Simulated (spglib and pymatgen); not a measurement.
Simulated powder pattern, Fe Kα, λ = 1.93735 Å (kinematic, ideal powder, no thermal factors, no anomalous dispersion; the 14 strongest lines at most, above 1 %, up to 2θ = 90°):

```tsv
2θ (°)	I/Imax (%)
18.32	76
26.06	26
37.00	34
37.14	42
37.24	88
46.21	33
53.04	58
53.35	100
53.37	85
53.60	47
53.68	52
54.03	59
60.41	44
79.38	41
```

**Question.** Pick the candidate that matches the pattern.
A. Ho(AlCu)6, Immm (No. 71), a = 4.9739 Å, b = 8.5305 Å, c = 8.6777 Å, α = β = γ = 90.00°
B. HoCu4Au, F-43m (No. 216), a = b = c = 7.0324 Å, α = β = γ = 90.00°
C. Ho2AlNi2, Immm (No. 71), a = 4.1510 Å, b = 5.3402 Å, c = 8.2053 Å, α = β = γ = 90.00°
D. Ho(AlGe)2, P-3m1 (No. 164), a = b = 4.2262 Å, c = 6.5948 Å, α = β = 90.00°, γ = 120.00°

**Answer.** A, Ho(AlCu)6, Immm (No. 71), a = 4.9739 Å, b = 8.5305 Å, c = 8.6777 Å, α = β = γ = 90.00°

Other candidates: Ho(AlGe)2, DFT-relaxed, Materials Project mp-1207012; Ho2AlNi2, DFT-relaxed, Materials Project mp-1069801; HoCu4Au, DFT-relaxed, Materials Project mp-1024994.

Coordinates from mp-1224046 of the Materials Project (computed, not measured). (spglib and pymatgen; tolerance 0.01 Å.)
